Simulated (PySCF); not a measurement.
A structure optimised at PBE0-D3(BJ)/def2-SVP, used in a PySCF frequency run:

```xyz
5

Cl     0.0000     0.0000     2.5268
Si     0.0000     0.0000     0.4734
I     -1.9937    -1.1511    -0.3118
I      0.0000     2.3022    -0.3118
I      1.9937    -1.1511    -0.3118
```

Q: Write its SMILES, formula and point group.

A: Cl[Si](I)(I)I, ClI3Si, C3v

Q: What are its rotational constants (standard atomic weights)?

A: 0.39546, 0.39546, 0.25047 GHz
